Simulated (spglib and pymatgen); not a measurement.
An unreduced description of a crystal follows.

```yaml
crystal:
  lattice:
    - [7.17156, -9.14993, 6.02836]
    - [-3.12414, -10.71558, 6.99420]
    - [1.96584, -10.91430, 3.26331]
  atoms:
    - { symbol: F, position: [0.52273, 0.43629, 0.79195] }
    - { symbol: F, position: [0.97353, 0.11429, 0.34775] }
    - { symbol: F, position: [0.24343, 0.72739, 0.80285] }
    - { symbol: F, position: [0.46853, 0.67889, 0.26825] }
    - { symbol: F, position: [0.47353, 0.11429, 0.96355] }
    - { symbol: F, position: [0.14563, 0.05459, 0.51305] }
    - { symbol: F, position: [0.42053, 0.10309, 0.39205] }
    - { symbol: F, position: [0.41553, 0.66769, 0.96815] }
    - { symbol: F, position: [0.86633, 0.34569, 0.52395] }
    - { symbol: F, position: [0.72773, 0.92559, 0.19415] }
    - { symbol: F, position: [0.64563, 0.05459, 0.57345] }
    - { symbol: F, position: [0.02273, 0.43629, 0.77695] }
    - { symbol: F, position: [0.22773, 0.92559, 0.98615] }
    - { symbol: F, position: [0.66133, 0.85639, 0.12175] }
    - { symbol: F, position: [0.91553, 0.66769, 0.35235] }
    - { symbol: F, position: [0.36633, 0.34569, 0.53895] }
    - { symbol: F, position: [0.74343, 0.72739, 0.74245] }
    - { symbol: F, position: [0.92053, 0.10309, 0.04765] }
    - { symbol: F, position: [0.16133, 0.85639, 0.32975] }
    - { symbol: F, position: [0.96853, 0.67889, 0.92385] }
    - { symbol: K, position: [0.15703, 0.33859, 0.39895] }
    - { symbol: K, position: [0.23203, 0.44339, 0.91695] }
    - { symbol: K, position: [0.73203, 0.44339, 0.21915] }
    - { symbol: K, position: [0.65703, 0.33859, 0.09675] }
    - { symbol: Li, position: [0.23253, 0.83209, 0.92385] }
    - { symbol: Li, position: [0.65653, 0.94989, 0.88205] }
    - { symbol: Li, position: [0.15653, 0.94989, 0.39205] }
    - { symbol: Li, position: [0.73253, 0.83209, 0.43385] }
    - { symbol: Lu, position: [0.37383, 0.70899, 0.15825] }
    - { symbol: Lu, position: [0.51523, 0.07299, 0.15285] }
    - { symbol: Lu, position: [0.87383, 0.70899, 0.16305] }
    - { symbol: Lu, position: [0.01523, 0.07299, 0.15765] }
```

### Question
What is the symmetry of this crystal? Give space group, standard cell and sites.

### Answer
Monoclinic, point group 2/m, Pearson symbol mP32; the primitive cell holds 32 atoms. Sites, in one of the equivalent choices of origin:

Space group P2₁/c (No. 14); a = 6.314 Å, b = 11.560 Å, c = 6.153 Å, α = γ = 90.00°, β = 114.05°

```
atom  site  symmetry       x       y       z
----  ----  --------  ------  ------  ------
K       4e         1  0.0524  0.6511  0.0375
Li      4e         1  0.4411  0.2550  0.0380
Lu      4e         1  0.3180  0.0024  0.1793
F       4e         1  0.2767  0.1921  0.2210
F       4e         1  0.3364  0.4698  0.0489
F       4e         1  0.0453  0.4925  0.3282
F       4e         1  0.5346  0.1040  0.0332
F       4e         1  0.7121  0.3278  0.2260
```

Structure: Materials Project mp-1211480, relaxed with DFT. By spglib and pymatgen, symprec 0.01 Å.
